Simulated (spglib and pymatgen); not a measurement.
Space group P4/mbm (No. 127); a = 5.3233 Å, b = 5.3233 Å, c = 3.5422 Å, α = 90.00°, β = 90.00°, γ = 90.00°

| atom | site | symmetry | x | y | z |
|---|---|---|---|---|---|
| Ho | 2a | 4/m.. | 0.0000 | 0.0000 | 0.0000 |
| B | 4h | m.2m | 0.1362 | 0.3638 | 0.5000 |
| C | 4h | m.2m | 0.3375 | 0.1625 | 0.5000 |

Question: Expand the sites to the full conventional cell.

Answer: 10 atoms, in fractional coordinates:

```tsv
atom	x	y	z
Ho	0.0000	0.0000	0.0000
Ho	0.5000	0.5000	0.0000
B	0.1362	0.3638	0.5000
B	0.3638	0.8638	0.5000
B	0.6362	0.1362	0.5000
B	0.8638	0.6362	0.5000
C	0.1625	0.6625	0.5000
C	0.3375	0.1625	0.5000
C	0.6625	0.8375	0.5000
C	0.8375	0.3375	0.5000
```

The structure is the DFT-relaxed one (GGA, GGA+U or r2SCAN) of Materials Project entry mp-20410. (spglib and pymatgen; tolerance 0.01 Å.)
